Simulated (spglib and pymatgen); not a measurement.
## Er$_{4}$SiNi$_{3}$: a form to analyse

Input:

```xyz
8
Lattice="3.8794 0.0000 0.0000 0.0000 4.0167 0.0000 0.0000 0.0000 10.3001" Properties=species:S:1:pos:R:3 pbc="T T T"
Er     1.9397     2.0084     3.7266
Er     0.0000     2.0084     8.8210
Er     0.0000     0.0000     1.4647
Er     1.9397     0.0000     6.6013
Si     1.9397     2.0084     0.6942
Ni     0.0000     2.0084     5.8751
Ni     0.0000     0.0000     4.4290
Ni     1.9397     0.0000     9.5893
```

Problem. Determine the space group and list the independent atoms.

Solution. Orthorhombic, point group mm2, Pearson symbol oP8; the primitive cell holds 8 atoms. Sites, in one of the equivalent choices of origin:

Space group Pmm2 (No. 25); a = 3.8794 Å, b = 4.0167 Å, c = 10.3001 Å, α = β = γ = 90.00°

```csv
atom,site,symmetry,x,y,z
Er,1d,mm2,0.5000,0.5000,0.3618
Er,1b,mm2,0.0000,0.5000,0.8564
Er,1a,mm2,0.0000,0.0000,0.1422
Er,1c,mm2,0.5000,0.0000,0.6409
Si,1d,mm2,0.5000,0.5000,0.0674
Ni,1b,mm2,0.0000,0.5000,0.5704
Ni,1a,mm2,0.0000,0.0000,0.4300
Ni,1c,mm2,0.5000,0.0000,0.9310
```

Structure: Materials Project mp-1225662, relaxed with DFT. (spglib and pymatgen; tolerance 0.01 Å.)
